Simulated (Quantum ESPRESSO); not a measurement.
# EuBRh3 with and without spin polarisation

Aim: the moments that EuBRh3 holds when they start parallel.

Method: PBE with U = 6 eV on Eu f (atomic projectors); plane waves with SSSP 1.3 efficiency PBE potentials, no spin-orbit coupling, in Quantum ESPRESSO 7.5.

## 1. The structure

Symmetry: Pm-3m, No. 221, cubic system. The conventional cell has a = 4.188 Å, b = 4.188 Å, c = 4.188 Å, α = 90.00°, β = 90.00°, γ = 90.00°. Nearest to Eu lie 12 Rh at 2.96 Å and 8 B at 3.63 Å. B has 6 Rh at 2.09 Å and 8 Eu at 3.63 Å nearest. Nearest to Rh lie 2 B at 2.09 Å and 8 Rh at 2.96 Å and 4 Eu at 2.96 Å. Farther neighbours are not listed.

Structure file:

```cif
data_structure
_symmetry_space_group_name_H-M 'Pm-3m'
_symmetry_Int_Tables_number 221
_cell_length_a 4.1880
_cell_length_b 4.1880
_cell_length_c 4.1880
_cell_angle_alpha 90.000
_cell_angle_beta 90.000
_cell_angle_gamma 90.000
_cell_volume 73.45
loop_
_atom_site_label
_atom_site_type_symbol
_atom_site_symmetry_multiplicity
_atom_site_Wyckoff_symbol
_atom_site_fract_x
_atom_site_fract_y
_atom_site_fract_z
_atom_site_occupancy
Eu1 Eu 1 a 0.00000 0.00000 0.00000 1
B1 B 1 b 0.50000 0.50000 0.50000 1
Rh1 Rh 3 c 0.00000 0.50000 0.50000 1
```

The cell comes from the Crystallography Open Database.

## 2. Start 1: ferro +

The signs are those of the starting moments on the seeded atoms, the atoms that are given a moment.

pw.in

```
&CONTROL
  calculation = 'scf'
  prefix = 'pwscf'
  outdir = './tmp'
  pseudo_dir = './pseudo'
  disk_io = 'nowf'
/
&SYSTEM
  ibrav = 0
  nat = 5
  ntyp = 3
  ecutwfc = 60
  ecutrho = 400
  nbnd = 50
  occupations = 'smearing'
  smearing = 'fd'
  degauss = 0.00367493
  nspin = 2
  starting_magnetization(1) = 0.4118
  starting_magnetization(2) = 0
  starting_magnetization(3) = 0
/
&ELECTRONS
  conv_thr = 1d-08
  electron_maxstep = 150
  mixing_beta = 0.3
/
ATOMIC_SPECIES
Eu    151.9640 Eu.paw.z_17.atompaw.wentzcovitch.v1.2.upf
B      10.8100 b_pbe_v1.4.uspp.F.UPF
Rh    102.9055 Rh_ONCV_PBE-1.0.oncvpsp.upf
CELL_PARAMETERS bohr
   7.9141730099    0.0000000000    0.0000000000
   0.0000000000    7.9141730099    0.0000000000
   0.0000000000    0.0000000000    7.9141730099
ATOMIC_POSITIONS crystal
Eu      0.0000000000    0.0000000000    0.0000000000
B       0.5000000000    0.5000000000    0.5000000000
Rh      0.0000000000    0.5000000000    0.5000000000
Rh      0.5000000000    0.0000000000    0.5000000000
Rh      0.5000000000    0.5000000000    0.0000000000
K_POINTS automatic
8 8 8 0 0 0
HUBBARD {atomic}
U Eu-4f 6.0000
```

On the command line:

```console
$ OMP_NUM_THREADS=1 mpirun -n 4 pw.x -nk 4 -in pw.in > pw.out
```

Log:

```text
Program PWSCF v.7.5 starts

     file Eu.paw.z_17.atompaw.wentzcovitch.v1.2.upf: wavefunction(s)  6S 0P 5D 0D 4F 0F renormalized
     Message from routine setup:
     using ibrav=0 with symmetry is DISCOURAGED, use correct ibrav instead

     K-points division:     npool     =       4
     Subspace diagonalization in iterative solution of the eigenvalue problem:

     G-vector sticks info
     --------------------
     sticks:   dense  smooth     PW     G-vecs:    dense   smooth      PW
     Sum        2001    1201    349                67043    31103    4945

     Using Slab Decomposition

     bravais-lattice index     =            0
     lattice parameter (alat)  =       7.9142  a.u.
     unit-cell volume          =     495.6974 (a.u.)^3
     number of atoms/cell      =            5
     number of atomic types    =            3
     number of electrons       =        71.00
     number of Kohn-Sham states=           50
     kinetic-energy cutoff     =      60.0000  Ry
     charge density cutoff     =     400.0000  Ry
     scf convergence threshold =      1.0E-08
     mixing beta               =       0.3000
     number of iterations used =            8  plain     mixing
     Exchange-correlation= PBE
                           (   1   4   3   4   0   0   0)
     Hubbard projectors: atomic
     Hubbard parameters of DFT+U (Dudarev formulation) in eV:
     U(Eu-4f) =  6.0000

     Internal variables: lda_plus_u =T, lda_plus_u_kind = 0

     Internal variables: orbital_resolved =F, hub_pot_fix =F, apply_U = F

     celldm(1)=   7.914173  celldm(2)=   0.000000  celldm(3)=   0.000000
     celldm(4)=   0.000000  celldm(5)=   0.000000  celldm(6)=   0.000000

     crystal axes: (cart. coord. in units of alat)
               a(1) = (   1.000000   0.000000   0.000000 )
               a(2) = (   0.000000   1.000000   0.000000 )
               a(3) = (   0.000000   0.000000   1.000000 )

     reciprocal axes: (cart. coord. in units 2 pi/alat)
               b(1) = (  1.000000  0.000000  0.000000 )
               b(2) = (  0.000000  1.000000  0.000000 )
               b(3) = (  0.000000  0.000000  1.000000 )

     PseudoPot. # 1 for Eu read from file:
     Eu.paw.z_17.atompaw.wentzcovitch.v1.2.upf
     Pseudo is Projector augmented-wave + core cor, Zval = 17.0
     Generated using ATOMPAW code
     Shape of augmentation charge: BESSEL
     Using radial grid of 1109 points,  8 beta functions with:
                l(1) =   0
                l(2) =   0
                l(3) =   1
                l(4) =   1
                l(5) =   2
                l(6) =   2
                l(7) =   3
                l(8) =   3
     Q(r) pseudized with 0 coefficients

     PseudoPot. # 2 for B  read from file:
     b_pbe_v1.4.uspp.F.UPF
     Pseudo is Ultrasoft + core correction, Zval =  3.0
     Generated by new atomic code, or converted to UPF format
     Using radial grid of  781 points,  4 beta functions with:
                l(1) =   0
                l(2) =   0
                l(3) =   1
                l(4) =   1
     Q(r) pseudized with  8 coefficients,  rinner =    1.100   1.100   1.100

     PseudoPot. # 3 for Rh read from file:
     Rh_ONCV_PBE-1.0.oncvpsp.upf
     Pseudo is Norm-conserving, Zval = 17.0
     Generated using ONCVPSP code by D. R. Hamann
     Using radial grid of 1442 points,  6 beta functions with:
                l(1) =   0
                l(2) =   0
                l(3) =   1
                l(4) =   1
                l(5) =   2
                l(6) =   2

     atomic species   valence    mass     pseudopotential
     Eu               17.00   151.96400     Eu( 1.00)
     B                 3.00    10.81000     B ( 1.00)
     Rh               17.00   102.90550     Rh( 1.00)

     Starting magnetic structure
     atomic species   magnetization
     Eu              0.412
     B               0.000
     Rh              0.000

     48 Sym. Ops., with inversion, found

   Cartesian axes

     site n.     atom                  positions (alat units)
         1        Eu     tau(   1) = (   0.0000000   0.0000000   0.0000000  )
         2        B      tau(   2) = (   0.5000000   0.5000000   0.5000000  )
         3        Rh     tau(   3) = (   0.0000000   0.5000000   0.5000000  )
         4        Rh     tau(   4) = (   0.5000000   0.0000000   0.5000000  )
         5        Rh     tau(   5) = (   0.5000000   0.5000000   0.0000000  )

     number of k points=    35  Fermi-Dirac smearing, width (Ry)=  0.0037
                       cart. coord. in units 2pi/alat
        k(    1) = (   0.0000000   0.0000000   0.0000000), wk =   0.0019531
        k(    2) = (   0.0000000   0.0000000   0.1250000), wk =   0.0117188
        k(    3) = (   0.0000000   0.0000000   0.2500000), wk =   0.0117188
        k(    4) = (   0.0000000   0.0000000   0.3750000), wk =   0.0117188
        k(    5) = (   0.0000000   0.0000000  -0.5000000), wk =   0.0058594
        [... 30 further k-points ...]

     Dense  grid:    67043 G-vectors     FFT dimensions: (  54,  54,  54)

     Smooth grid:    31103 G-vectors     FFT dimensions: (  40,  40,  40)

     Generating pointlists ...
     new r_m :   0.2917 (alat units)  2.3084 (a.u.) for type    1
     new r_m :   0.2063 (alat units)  1.6323 (a.u.) for type    2
     new r_m :   0.2063 (alat units)  1.6323 (a.u.) for type    3

     Initial potential from superposition of free atoms

     starting charge      70.9937, renormalised to      71.0000

     STARTING HUBBARD OCCUPATIONS:

     =================== HUBBARD OCCUPATIONS ===================
     ------------------------ ATOM    1 ------------------------
     Tr[ns(  1)] (up, down, total) =   6.00000  0.00000  6.00000
     Atomic magnetic moment for atom   1 =   6.00000
     [... lines left out ...]
     Number of occupied Hubbard levels =    6.0000

     Atomic wfc used for Hubbard projectors are NOT orthogonalized

     Starting wfcs are   66 randomized atomic wfcs
     Checking if some PAW data can be deallocated...

     Self-consistent Calculation

     iteration #  1     ecut=    60.00 Ry     beta= 0.30
     Davidson diagonalization with overlap
     ethr =  1.00E-02,  avg # of iterations =  3.7

     =================== HUBBARD OCCUPATIONS ===================
     ------------------------ ATOM    1 ------------------------
     Tr[ns(  1)] (up, down, total) =   6.99325  0.03599  7.02923
     Atomic magnetic moment for atom   1 =   6.95726
     [... lines left out ...]
     Number of occupied Hubbard levels =    7.0292

     Threshold (ethr) on eigenvalues was too large:
     Diagonalizing with lowered threshold

     Davidson diagonalization with overlap
     ethr =  7.32E-04,  avg # of iterations =  2.1

     total energy              =   -1299.64803545 Ry
     estimated scf accuracy    <       0.51202620 Ry

     total magnetization       =     7.25 Bohr mag/cell
     absolute magnetization    =     7.51 Bohr mag/cell

     iteration #  2     ecut=    60.00 Ry     beta= 0.30
     Davidson diagonalization with overlap
     ethr =  7.21E-04,  avg # of iterations =  2.6

     total energy              =   -1299.54843084 Ry
     estimated scf accuracy    <       0.97230810 Ry

     total magnetization       =     5.63 Bohr mag/cell
     absolute magnetization    =     6.44 Bohr mag/cell

     iteration #  3     ecut=    60.00 Ry     beta= 0.30
     Davidson diagonalization with overlap
     ethr =  7.21E-04,  avg # of iterations =  2.1

     total energy              =   -1299.79693709 Ry
     estimated scf accuracy    <       0.26219074 Ry

     total magnetization       =     7.13 Bohr mag/cell
     absolute magnetization    =     7.52 Bohr mag/cell

     [... further iterations left out ...]

     iteration # 15     ecut=    60.00 Ry     beta= 0.30
     Davidson diagonalization with overlap
     ethr =  5.21E-08,  avg # of iterations =  1.0

     total energy              =   -1299.81090180 Ry
     estimated scf accuracy    <       0.00000121 Ry

     total magnetization       =     6.21 Bohr mag/cell
     absolute magnetization    =     7.60 Bohr mag/cell

     iteration # 16     ecut=    60.00 Ry     beta= 0.30
     Davidson diagonalization with overlap
     ethr =  1.71E-09,  avg # of iterations =  3.1

     total energy              =   -1299.81090235 Ry
     estimated scf accuracy    <       0.00000003 Ry

     total magnetization       =     6.21 Bohr mag/cell
     absolute magnetization    =     7.60 Bohr mag/cell

     iteration # 17     ecut=    60.00 Ry     beta= 0.30
     Davidson diagonalization with overlap
     ethr =  3.72E-11,  avg # of iterations =  4.4

     total energy              =   -1299.81090254 Ry
     estimated scf accuracy    <       0.00000007 Ry

     total magnetization       =     6.21 Bohr mag/cell
     absolute magnetization    =     7.60 Bohr mag/cell

     iteration # 18     ecut=    60.00 Ry     beta= 0.30
     Davidson diagonalization with overlap
     ethr =  3.72E-11,  avg # of iterations =  2.0

     Magnetic moment per site  (integrated on atomic sphere of radius R)
     atom   1 (R=0.292)  charge= 14.8208  magn=  6.6788
     atom   2 (R=0.206)  charge=  2.1223  magn=  0.0069
     atom   3 (R=0.206)  charge= 13.1258  magn= -0.1996
     atom   4 (R=0.206)  charge= 13.1258  magn= -0.1996
     atom   5 (R=0.206)  charge= 13.1258  magn= -0.1996

     End of self-consistent calculation

     =================== HUBBARD OCCUPATIONS ===================
     ------------------------ ATOM    1 ------------------------
     Tr[ns(  1)] (up, down, total) =   6.72286  0.03064  6.75350
     Atomic magnetic moment for atom   1 =   6.69221
     [... lines left out ...]
     Number of occupied Hubbard levels =    6.7535

     [... lines left out ...]
     the Fermi energy is    18.7540 ev

!    total energy              =   -1299.81090255 Ry
     estimated scf accuracy    <          1.8E-09 Ry
     smearing contrib. (-TS)   =      -0.00394979 Ry
     internal energy E=F+TS    =   -1299.80695276 Ry

     The total energy is F=E-TS. E is the sum of the following terms:
     one-electron contribution =    -230.01461535 Ry
     hartree contribution      =     164.61033507 Ry
     xc contribution           =     -90.56321445 Ry
     ewald contribution        =    -686.96868042 Ry
     Hubbard energy            =       0.06323775 Ry
     one-center paw contrib.   =    -456.93401536 Ry

     total magnetization       =     6.21 Bohr mag/cell
     absolute magnetization    =     7.60 Bohr mag/cell

     convergence has been achieved in  18 iterations

=------------------------------------------------------------------------------=
   JOB DONE.
=------------------------------------------------------------------------------=
```

Elapsed: 2.8 min, on 4 MPI ranks of Intel Xeon Platinum 8259CL at 2.50GHz (Skylake/Cascade Lake), shared host; peak memory 1.3 GiB; 11 min of CPU time.

Spin moment in the atom's sphere by atom:

| atom | spin moment in the atom's sphere (μB) |
| --- | --- |
| Eu1 | 6.68 |
| B2 | 0.01 |
| Rh3 | -0.20 |
| Rh4 | -0.20 |
| Rh5 | -0.20 |

Numbers from this step:

```
smearing term TS       : 0.05374 eV
magnetization          : 6.21 μB
absolute magnetization : 7.6 μB
final state            : ferrimagnetic
```

## 3. Run 2, typed as no spin polarisation

pw.in, as its differences from that of step 2:

```diff
@@ -13,3 +13,3 @@
   ecutrho = 400
-  nbnd = 50
+  nbnd = 46
   occupations = 'smearing'
@@ -17,6 +17,2 @@
   degauss = 0.00367493
-  nspin = 2
-  starting_magnetization(1) = 0.4118
-  starting_magnetization(2) = 0
-  starting_magnetization(3) = 0
 /
```

Log:

```text
[banner, memory and clock lines left out]
Program PWSCF v.7.5 starts

     file Eu.paw.z_17.atompaw.wentzcovitch.v1.2.upf: wavefunction(s)  6S 0P 5D 0D 4F 0F renormalized
     Message from routine setup:
     using ibrav=0 with symmetry is DISCOURAGED, use correct ibrav instead

     bravais-lattice index     =            0
     lattice parameter (alat)  =       7.9142  a.u.
     unit-cell volume          =     495.6974 (a.u.)^3
     number of atoms/cell      =            5
     number of atomic types    =            3
     number of electrons       =        71.00
     number of Kohn-Sham states=           46
     kinetic-energy cutoff     =      60.0000  Ry
     charge density cutoff     =     400.0000  Ry
     scf convergence threshold =      1.0E-08
     mixing beta               =       0.3000
     number of iterations used =            8  plain     mixing
     Exchange-correlation= PBE
                           (   1   4   3   4   0   0   0)
     Hubbard projectors: atomic
     Hubbard parameters of DFT+U (Dudarev formulation) in eV:
     U(Eu-4f) =  6.0000

     Internal variables: lda_plus_u =T, lda_plus_u_kind = 0

     Internal variables: orbital_resolved =F, hub_pot_fix =F, apply_U = F

     celldm(1)=   7.914173  celldm(2)=   0.000000  celldm(3)=   0.000000
     celldm(4)=   0.000000  celldm(5)=   0.000000  celldm(6)=   0.000000

     crystal axes: (cart. coord. in units of alat)
               a(1) = (   1.000000   0.000000   0.000000 )
               a(2) = (   0.000000   1.000000   0.000000 )
               a(3) = (   0.000000   0.000000   1.000000 )

     reciprocal axes: (cart. coord. in units 2 pi/alat)
               b(1) = (  1.000000  0.000000  0.000000 )
               b(2) = (  0.000000  1.000000  0.000000 )
               b(3) = (  0.000000  0.000000  1.000000 )

     PseudoPot. # 1 for Eu read from file:
     Eu.paw.z_17.atompaw.wentzcovitch.v1.2.upf
     Pseudo is Projector augmented-wave + core cor, Zval = 17.0

     PseudoPot. # 2 for B  read from file:
     b_pbe_v1.4.uspp.F.UPF
     Pseudo is Ultrasoft + core correction, Zval =  3.0

     PseudoPot. # 3 for Rh read from file:
     Rh_ONCV_PBE-1.0.oncvpsp.upf
     Pseudo is Norm-conserving, Zval = 17.0

     atomic species   valence    mass     pseudopotential
     Eu               17.00   151.96400     Eu( 1.00)
     B                 3.00    10.81000     B ( 1.00)
     Rh               17.00   102.90550     Rh( 1.00)

     48 Sym. Ops., with inversion, found

   Cartesian axes

     site n.     atom                  positions (alat units)
         1        Eu     tau(   1) = (   0.0000000   0.0000000   0.0000000  )
         2        B      tau(   2) = (   0.5000000   0.5000000   0.5000000  )
         3        Rh     tau(   3) = (   0.0000000   0.5000000   0.5000000  )
         4        Rh     tau(   4) = (   0.5000000   0.0000000   0.5000000  )
         5        Rh     tau(   5) = (   0.5000000   0.5000000   0.0000000  )

     number of k points=    35  Fermi-Dirac smearing, width (Ry)=  0.0037
                       cart. coord. in units 2pi/alat
        k(    1) = (   0.0000000   0.0000000   0.0000000), wk =   0.0039062
        k(    2) = (   0.0000000   0.0000000   0.1250000), wk =   0.0234375
        k(    3) = (   0.0000000   0.0000000   0.2500000), wk =   0.0234375
        k(    4) = (   0.0000000   0.0000000   0.3750000), wk =   0.0234375
        k(    5) = (   0.0000000   0.0000000  -0.5000000), wk =   0.0117188
        [... 30 further k-points ...]

     Dense  grid:    67043 G-vectors     FFT dimensions: (  54,  54,  54)

     Smooth grid:    31103 G-vectors     FFT dimensions: (  40,  40,  40)

     Initial potential from superposition of free atoms

     starting charge      70.9937, renormalised to      71.0000

     STARTING HUBBARD OCCUPATIONS:

     =================== HUBBARD OCCUPATIONS ===================
     ------------------------ ATOM    1 ------------------------
     Tr[ns(  1)] =   6.00000
     [... lines left out ...]
     Number of occupied Hubbard levels =    6.0000

     Atomic wfc used for Hubbard projectors are NOT orthogonalized

     Starting wfcs are   66 randomized atomic wfcs
     Checking if some PAW data can be deallocated...

     Self-consistent Calculation

     iteration #  1     ecut=    60.00 Ry     beta= 0.30
     Davidson diagonalization with overlap
     ethr =  1.00E-02,  avg # of iterations =  2.3

     =================== HUBBARD OCCUPATIONS ===================
     ------------------------ ATOM    1 ------------------------
     Tr[ns(  1)] =   4.90069
     [... lines left out ...]
     Number of occupied Hubbard levels =    4.9007

     total energy              =   -1297.58806832 Ry
     estimated scf accuracy    <       2.08695599 Ry

     iteration #  2     ecut=    60.00 Ry     beta= 0.30
     Davidson diagonalization with overlap
     ethr =  2.94E-03,  avg # of iterations =  2.3

     total energy              =   -1297.41659099 Ry
     estimated scf accuracy    <      57.96782457 Ry

     [... further iterations left out ...]

     iteration # 38     ecut=    60.00 Ry     beta= 0.30
     Davidson diagonalization with overlap
     ethr =  2.57E-11,  avg # of iterations =  1.0

     total energy              =   -1299.05466375 Ry
     estimated scf accuracy    <       0.00000004 Ry

     iteration # 39     ecut=    60.00 Ry     beta= 0.30
     Davidson diagonalization with overlap
     ethr =  2.57E-11,  avg # of iterations =  1.0

     End of self-consistent calculation

     =================== HUBBARD OCCUPATIONS ===================
     ------------------------ ATOM    1 ------------------------
     Tr[ns(  1)] =   6.53680
     [... lines left out ...]
     Number of occupied Hubbard levels =    6.5368
     [... lines left out ...]
     the Fermi energy is    18.9601 ev

!    total energy              =   -1299.05466375 Ry
     estimated scf accuracy    <          8.7E-09 Ry
     smearing contrib. (-TS)   =      -0.00950375 Ry
     internal energy E=F+TS    =   -1299.04515999 Ry

     The total energy is F=E-TS. E is the sum of the following terms:
     one-electron contribution =    -228.87002129 Ry
     hartree contribution      =     163.65030023 Ry
     xc contribution           =     -89.41017221 Ry
     ewald contribution        =    -686.96868042 Ry
     Hubbard energy            =       0.25908859 Ry
     one-center paw contrib.   =    -457.70567489 Ry

     convergence has been achieved in  39 iterations
```

Elapsed: 2.5 min, on 4 MPI ranks; peak memory 1.1 GiB; 10 min of CPU time.

This step gave:

- smearing term TS: 0.1293 eV
- final state: non-magnetic (no spin polarisation)

## 4. The states side by side

An order is kept where moments of 0.15 μB or more survive with the typed signs; meshes match where a doubled cell samples the same k points as the first cell.

Ferrimagnetic means that a moment over 0.15 μB on a transition or rare-earth metal, induced ones included, opposes the net moment. Orders:

| start | final state | typed order kept | energy over the lowest (meV a seeded atom) | largest site moment (μB) | net moment (μB a cell of the first run) | mesh matched | CPU time (s) |
| --- | --- | --- | --- | --- | --- | --- | --- |
| ferro + | ferrimagnetic | yes | 0 | 6.679 | 6.21 | yes | 665.7 |
| no spin polarisation | non-magnetic | - | 10289 | 0 | 0 | yes | 606.9 |

(Continued in part 2 of 2.)

[Logs and program files are shortened in this print: banners, set-up blocks, solver, clock and traceback lines can be left out without a mark of their own.]

[Logs are printed without paths, hosts, clocks, repeated set-up lines and the standing remarks that a program may print on its own settings, such as how far it seeks lower states.]

[Hosts, paths, dates, database ids (printed as entryN), source tags and the programs' standing remarks are cut or masked in the printed files.]

[Where a cell is said to come from a database of computed structures, the database is the Materials Project.]
